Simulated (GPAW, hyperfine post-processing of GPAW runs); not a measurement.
# Reading the 25Mg spectrum of Sr3MgFe2O6

Calculated values: DFT, revPBE+U, plane-wave PAW, GPAW setups, collinear spin, scalar-relativistic (GPAW), contact and point-dipole shifts scaled to 320 K with Θ = 0 K (a pure Curie law); spin-only moments, above the ordering temperature.

```xyz
12
Lattice="3.9645 0.0000 0.0000 -0.0039 3.9951 0.0000 -0.0584 -0.1049 11.5828" Properties=species:S:1:pos:R:3 pbc="T T T"
Sr    2.2551    2.2220   11.0611
Sr    2.2779    2.2406    7.6503
Sr    0.4070    0.3625    4.9624
Fe    0.3507    0.3440    1.7156
Fe    0.2838    0.2350    9.3788
Mg    2.3350    2.3412    2.7767
O     2.3331    0.3427    2.0170
O     0.3490    2.3417    1.9216
O     2.2957    0.2377    9.6721
O     0.2840    2.2715    9.6422
O     2.3010    2.3112    4.7508
O     0.4653    0.4709    7.2057
```

25Mg MAS at 9.4 T (24.5 MHz), 30 kHz, 320 K; contact and dipolar shift alone, no orbital or quadrupolar part; lines under 1.5 % of the strongest are left out. Lines of the NMR spectrum (strongest = 100):

```
position (ppm)  intensity
        1431.7        1.5
        2655.3        5.9
        3878.9        100
        5102.4        7.9
```

Q: Find the isotropic shifts among the lines and assign them to the Mg sites.

Sidebands are spaced by 1224 ppm (the spinning rate over the resonance of 24.5 MHz). An isotropic line need not be the tallest: it is the area-weighted centre of its own family of sidebands, and the one that stays put when the rate is changed. Isotropic shifts: 3879 ppm for atom 6 (4 Fe through links of 92° (8)), reduced anisotropy -1219 ppm.

Measured cost of this study's runs, whether or not they are used above (GPAW, SCF, Sr3MgFe2O6, 12 atoms, k-mesh 5×5×2), all on 4 MPI ranks of Arm Neoverse V1, shared host:

| level | cutoff | runs | wall time |
| --- | --- | --- | --- |
| revPBE+U, spin-polarised | 500 eV | 4 | 11 to 15 min each |
| LDA+U, spin-polarised | 500 eV | 1 | 10 min |
| revPBE+U, spin-polarised | 650 eV | 1 | 15 min |

[Logs are printed without paths, hosts, clocks, repeated set-up lines and the standing remarks that a program may print on its own settings, such as how far it seeks lower states.]

[Hosts, paths, dates, database ids (printed as entryN), source tags and the programs' standing remarks are cut or masked in the printed files.]
